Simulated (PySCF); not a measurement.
Computed with r2SCAN-D4/def2-TZVP (PySCF). Gas-phase values, no solvent. One relaxed conformer stands for a flexible species; it need not be the lowest. 

Reference species (SMILES): `F[Si](F)S` (F–Si–S–H torsion 62°) (neutral, multiplicity 2).

| Item | Result |
|---|---|
| highest occupied spin orbital | -6.05 eV |

Changed species: `F[SiH]F` (radical fragment; the reference has radical fragment).

### Question
Predict the effect on the highest occupied spin orbital.

### Answer
the highest occupied spin orbital decreases by 0.03 eV, to -6.08 eV.
